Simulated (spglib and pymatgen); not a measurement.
A powder of K(AsIr)$_{2}$ is tetragonal.

Simulated powder pattern, Cu Kα, λ = 1.54184 Å (kinematic, ideal powder, no thermal factors, no anomalous dispersion; the 18 strongest lines at most, above 1 %, up to 2θ = 90°):

| 2θ (°) | I/Imax (%) |
|---|---|
| 13.23 | 100 |
| 26.63 | 12 |
| 29.87 | 15 |
| 31.40 | 6.4 |
| 34.20 | 44 |
| 41.63 | 40 |
| 44.99 | 23 |
| 47.11 | 18 |
| 52.06 | 26 |
| 53.05 | 7.4 |
| 54.95 | 4.9 |
| 65.52 | 7.6 |
| 67.18 | 6.6 |
| 73.57 | 8.1 |
| 76.03 | 8.9 |
| 80.69 | 12 |
| 87.47 | 5.5 |
| 88.32 | 12 |

Q: What lattice and cell parameters give these lines?

A: Centring I, a = b = 4.0295 Å, c = 13.3889 Å, α = β = γ = 90.00°. Lines: 13.23° (002), 26.63° (004), 29.87° (103), 31.40° (110), 34.20° (112), 41.63° (114), 44.99° (200), 47.11° (202), 52.06° (116), 53.05° (204), 54.95° (213), 65.52° (220), 67.18° (222), 73.57° (208), 76.03° (312), 80.69° (314), 87.47° (2 0 10), 88.32° (316). The structure behind the pattern has space group I4/mmm (No. 139); the lines alone need not fix it.

Coordinates from mp-1206406 of the Materials Project (computed, not measured). (spglib and pymatgen; tolerance 0.01 Å.)
